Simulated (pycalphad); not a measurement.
Computed with pycalphad from the COST 507 light-alloy database (1999), at 1 atm. These are 1990s assessments: newer ones move some temperatures and phases. Phase fractions are per mole of atoms. Kinetics are ignored, which matters at the lower temperatures.

Q: Give the equilibrium state of Ta-3.453Ti (wt.%) at 2975 K.

A: bcc, fraction 0.783, with 2.8 Ti wt.%; liquid, fraction 0.217, with 6.1 Ti wt.%.

Q: Give the equilibrium state of Ta-3.453Ti (wt.%) at 575 K.

A: 
```
T = 575.00 K, P = 101325 Pa, N = 1 mol of atoms
G = -26073 J/mol, H = 8567 J/mol, S = 60.24 J/(mol K)  (SER reference)
chemical potentials (J/mol): Ta -26844, Ti -20376
phase             fraction      x(Ta)      x(Ti)
BCC_A2              0.9689     0.9089     0.0911
HCP_A3              0.0311     0.0098     0.9902
```

BCC_A2 is bcc; HCP_A3 is hcp.
